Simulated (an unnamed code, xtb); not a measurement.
One start, two levels: [AlH2(NMe3)]+, reference geometry (rough xTB geometry).

```xyz
16

Al    -0.3532     1.4256     1.2602
H     -0.8805     0.9863     2.6205
H     -0.0695     2.8170     0.7147
C      0.2108    -1.2686     0.7454
N      0.0054    -0.0312    -0.0244
C      1.2057     0.3323    -0.7909
C     -1.1380    -0.1837    -0.9371
H      0.3907    -2.1209     0.0869
H     -0.6748    -1.4699     1.3582
H      1.0663    -1.1480     1.4165
H      1.0477     1.3009    -1.2788
H      1.4324    -0.4162    -1.5535
H      2.0615     0.4233    -0.1168
H     -0.9582    -0.9757    -1.6675
H     -2.0362    -0.4274    -0.3648
H     -1.3100     0.7560    -1.4689
```
Charge +1, spin multiplicity 1.

With GFN2-xTB as run in xtb 6.7.1 the first stationary point (minimum) lies 0.17 kJ/mol below the start; the intended bonds are there, in a shape that is trigonal planar; point group C1.

What does PBE0/def2-TZVP, restricted as run in the unnamed code give from the same start?

The same connectivity: the first stationary point (minimum) lies 8.31 kJ/mol below the start; the intended bonds are there, in a shape that is planar with angles of 111°, 111° and 139°; point group Cs.
Bond lengths (Å): Al1–H2 1.563, Al1–H3 1.563, Al1–N5 1.959, C4–N5 1.484, C4–H8 1.092, C4–H9 1.090, C4–H10 1.091, N5–C6 1.484, N5–C7 1.486, C6–H11 1.090, C6–H12 1.092, C6–H13 1.091, C7–H14 1.093, C7–H15 1.093 (the first ones only); angles (°): H2–Al1–H3 138.5, H2–Al1–N5 110.7, H3–Al1–N5 110.7, N5–C4–H8 109.6, N5–C4–H9 109.9, N5–C4–H10 109.8, H8–C4–H9 109.4, H8–C4–H10 109.0, H9–C4–H10 109.3, Al1–N5–C4 112.0, Al1–N5–C6 112.0, Al1–N5–C7 103.3, C4–N5–C6 110.1, C4–N5–C7 109.6 (the first ones only).  Bonds are judged by distance (1.2 times the sum of covalent radii, 1.32 for bridging hydrogen, 1.5 where pieces are held stiffly; atoms across a flat four-ring of two O, N, S or halogen bridges, and doubly bridged s-block atoms, are not joined).
